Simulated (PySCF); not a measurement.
Gas-phase reaction: 3 C₂H₂ (acetylene) + 2 CH₃OH → 2 CH₃CHO (ethanal) + C₄H₆ (butadiene)

Method: PySCF energies (xtb for GFN2) plus ideal-gas RRHO corrections (1 bar). The comparison is the NASA 1993 polynomial table, which mixes measured and estimated data. † marks an energy on the PBE0/def2-TZVP geometry and frequencies; other levels use their own. MP2 freezes the core. 6-31G* has spherical d functions here. All species are closed-shell singlets. B3LYP is the form with VWN-RPA correlation. MP2 isn't extrapolated to the basis-set limit.

Levels: a) GFN2-xTB; b) PBE0/def2-SVP†; c) B3LYP/6-31G*; d) r2SCAN/def2-TZVP†; e) MP2/def2-SVP†.

Q: Order the levels by the distance of their ΔH°(298 K) from the table for this reaction, closest first.

A: a (+18 kJ), e (-52 kJ), d (-76 kJ), c (-120 kJ), b (-138 kJ)

The table gives -505 kJ. The order holds for this reaction alone, and for the 1993 entries, some of which have been revised since.
